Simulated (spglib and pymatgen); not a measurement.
Space group Immm (No. 71); a = 7.2131 Å, b = 9.7973 Å, c = 15.9329 Å, α = β = γ = 90.00°

```json
[
 {"atom": "Nb", "site": "4i", "symmetry": "mm2", "x": "0.0000", "y": "0.0000", "z": "0.0917"},
 {"atom": "Tl", "site": "8l", "symmetry": "m..", "x": "0.0000", "y": "0.2190", "z": "0.3331"},
 {"atom": "Tl", "site": "2d", "symmetry": "mmm", "x": "0.0000", "y": "0.5000", "z": "0.0000"},
 {"atom": "S", "site": "8n", "symmetry": "..m", "x": "0.2477", "y": "0.1028", "z": "0.0000"},
 {"atom": "Cl", "site": "8m", "symmetry": ".m.", "x": "0.2397", "y": "0.0000", "z": "0.2092"},
 {"atom": "Cl", "site": "8l", "symmetry": "m..", "x": "0.0000", "y": "0.2588", "z": "0.1353"},
 {"atom": "Cl", "site": "2c", "symmetry": "mmm", "x": "0.0000", "y": "0.0000", "z": "0.5000"}
]
```

Q: Decompose the zone-centre vibrations into irreducible representations and say which are IR or Raman active.

A: Point group mmm, 20 atoms in the primitive cell, 60 modes. Γ = 9Ag + 5B1g + 6B2g + 7B3g + 4Au + 10B1u + 10B2u + 9B3u. Acoustic: B1u + B2u + B3u. IR active: 9B1u + 9B2u + 8B3u. Raman active: 9Ag + 5B1g + 6B2g + 7B3g. Silent: 4Au. (Labels as in phonopy's character tables, standard setting.)

Coordinates from mp-555900 of the Materials Project (computed, not measured). Worked out with spglib and pymatgen to 0.01 Å.
